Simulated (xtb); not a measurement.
CH₄Cl₂FNSi, SMILES N[Si](Cl)(Cl)CF. All values are semi-empirical tight-binding results from xtb (GFN2-xTB unless named), good for trends rather than for accurate numbers. Coordinates come from a GFN2-xTB optimisation. The structure was generated by enumeration, and PubChem lists no compound with its InChIKey, so it may never have been made. The values are those of a single conformer.

```
Property                                          Value
----------------------------------------  -------------
orbital gap                                     6.41 eV
dipole moment                                    1.75 D
zero-point energy                         36.1 kcal/mol
G − E(el) at 298.15 K (modified RRHO)     14.2 kcal/mol
static polarisability (D4 model)             80.6 bohr³
solvation energy, GFN2-xTB/ALPB(water)    -6.0 kcal/mol
solvation energy, GFN2-xTB/ALPB(benzene)  -5.7 kcal/mol
```
